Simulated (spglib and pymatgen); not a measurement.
The cell below is in an arbitrary setting: basis, origin, orientation and order of atoms are not standard.

```
CELL_PARAMETERS angstrom
      0.00000    14.70674     0.00000
      0.00000     0.00000   -11.31675
     -5.76696    -7.35337    11.31675
ATOMIC_POSITIONS crystal
  Cl 0.37108 0.47829 0.95388
  Cl 0.84058 0.64669 0.55088
  Cl 0.94408 0.47829 0.95388
  Cl 0.45288 0.97829 0.95388
  Cl 0.00278 0.01799 0.64388
  Cl 0.24358 0.30989 0.35688
  Cl 0.98338 0.95269 0.35688
  Cl 0.58038 0.00389 0.55088
  Cl 0.82118 0.13799 0.26388
  Cl 0.51118 0.81859 0.64388
  Cl 0.31278 0.93859 0.26388
  Cl 0.87988 0.97829 0.95388
  Re 0.23468 0.96979 0.09268
  Re 0.03958 0.97829 0.95388
  Re 0.78438 0.47829 0.95388
  Re 0.72808 0.76439 0.09268
  Re 0.29118 0.97829 0.95388
  Re 0.58928 0.19219 0.81508
  Re 0.30928 0.33789 0.24128
  Re 0.53278 0.47829 0.95388
  Re 0.51468 0.26309 0.66648
  Re 0.09588 0.98679 0.81508
  Re 0.80208 0.69349 0.24128
  Re 0.02188 0.61869 0.66648
  Se 0.49298 0.31889 0.36828
  Se 0.97178 0.62189 0.80888
  Se 0.21228 0.62429 0.81108
  Se 0.85218 0.41189 0.09888
  Se 0.46888 0.54669 0.81108
  Se 0.70718 0.54469 0.80888
  Se 0.11678 0.33469 0.09888
  Se 0.07858 0.63769 0.53948
  Se 0.35508 0.33229 0.09668
  Se 0.61168 0.40989 0.09668
  Se 0.74538 0.96649 0.36828
  Se 0.33098 0.99009 0.53948
```

Problem. What is the symmetry of this crystal? Give space group, standard cell and sites.

Solution. Orthorhombic, point group 222, Pearson symbol oS72; the primitive cell holds 36 atoms. Sites, in one of the equivalent choices of origin:

Space group C222₁ (No. 20); a = 11.534 Å, b = 14.707 Å, c = 11.317 Å, α = β = γ = 90.00°

| atom | site | symmetry | x | y | z |
|---|---|---|---|---|---|
| Re | 4b | .2. | 0.0000 | 0.1276 | 0.2500 |
| Re | 8c | 1 | 0.0694 | 0.2533 | 0.1027 |
| Re | 8c | 1 | 0.1437 | 0.2536 | 0.3222 |
| Re | 4b | .2. | 0.0000 | 0.3792 | 0.2500 |
| Se | 8c | 1 | 0.0725 | 0.1323 | 0.4614 |
| Se | 8c | 1 | 0.2072 | 0.3738 | 0.1762 |
| Se | 8c | 1 | 0.0714 | 0.3717 | 0.4612 |
| Cl | 4b | .2. | 0.0000 | 0.0321 | 0.7500 |
| Cl | 8c | 1 | 0.2015 | 0.1301 | 0.1786 |
| Cl | 8c | 1 | 0.3450 | 0.2542 | 0.4003 |
| Cl | 4b | .2. | 0.0000 | 0.5409 | 0.2500 |

Structure: Materials Project mp-676712, relaxed with DFT. Worked out with spglib and pymatgen to 0.01 Å.
